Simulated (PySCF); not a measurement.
Gas-phase reaction: SiCl₂F₂ ⇌ SiCl₂ + F₂

Energies from PySCF, thermal terms from the rigid-rotor harmonic-oscillator model, ideal gas at 1 bar. † marks an energy on the PBE0/def2-TZVP geometry and frequencies; other levels use their own. MP2 and CCSD(T) freeze the core. All species are closed-shell singlets. B3LYP is the form with VWN-RPA correlation. MP2 isn't extrapolated to the basis-set limit; its ΔH°(298 K) is 956.8 kJ in def2-SVP and 1004.8 kJ in def2-TZVPP. CCSD(T) isn't extrapolated to the basis-set limit; its ΔH°(298 K) is 901.4 kJ in def2-SVP and 955.7 kJ in def2-TZVPP. The harmonic model lacks anharmonicity and excited electronic states, which grow with temperature; levels with a mode under 35 cm⁻¹ are left out.

```json
[
 {"level": "B3LYP/def2-TZVP†", "ΔE electronic, kJ": "932", "ΔH°(298 K), kJ": "924", "ΔS°(298 K), J/K": "161", "ΔG°(2500 K), kJ": "546"},
 {"level": "CCSD(T)/def2-TZVPP†", "ΔE electronic, kJ": "964", "ΔH°(298 K), kJ": "956", "ΔS°(298 K), J/K": "161", "ΔG°(2500 K), kJ": "579"},
 {"level": "HF/def2-TZVP†", "ΔE electronic, kJ": "1027", "ΔH°(298 K), kJ": "1019", "ΔS°(298 K), J/K": "161", "ΔG°(2500 K), kJ": "642"},
 {"level": "M06-2X/def2-TZVP†", "ΔE electronic, kJ": "984", "ΔH°(298 K), kJ": "976", "ΔS°(298 K), J/K": "161", "ΔG°(2500 K), kJ": "599"},
 {"level": "MP2/def2-TZVPP†", "ΔE electronic, kJ": "1013", "ΔH°(298 K), kJ": "1005", "ΔS°(298 K), J/K": "161", "ΔG°(2500 K), kJ": "628"},
 {"level": "PBE0/def2-TZVP", "ΔE electronic, kJ": "950", "ΔH°(298 K), kJ": "942", "ΔS°(298 K), J/K": "161", "ΔG°(2500 K), kJ": "565"}
]
```
ΔH° is lowest at B3LYP/def2-TZVP† and highest at HF/def2-TZVP†. No reference value is set beside these.
